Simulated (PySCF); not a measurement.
B3LYP has the VWN-RPA correlation part, as in Gaussian. Excitations are Tamm–Dancoff values on a coarser integration grid. The basis has no diffuse functions, so Rydberg states are missing or too high.

## CH5BO2S (charge 0, multiplicity 1)

These are PySCF with B3LYP-D3(BJ)/def2-TZVP // M06-2X/def2-TZVP values and carry that method's errors. In this run the bonds changed from the drawn structure BS(C)(=O)=O.

HOMO: -7.20 eV
dipole moment: 2.91 D
LUMO: -1.18 eV
HOMO–LUMO gap: 6.03 eV
S1 excitation (TDA): 5.03 eV
S1 oscillator strength: 0.001
T1 excitation (TDA): 4.66 eV
S1–T1 gap (TDA): 0.37 eV
vertical ionisation energy (Delta-SCF): 9.62 eV
total energy: -614.7467 Ha
cost: around 2.4 core-minutes (rough)

```xyz
10

B      1.9104     0.7736    -0.4175
S      0.0275    -0.7772     0.4984
C     -1.6850    -0.3122     0.2850
O      0.5672     0.5636    -0.3378
O      0.2356    -1.9403    -0.3537
H      2.2613     1.7124    -1.0534
H      2.6605     0.0397     0.1455
H     -1.8708    -0.2514    -0.7857
H     -2.2827    -1.1007     0.7381
H     -1.8650     0.6424     0.7750
```
Charge 0, spin multiplicity 1.
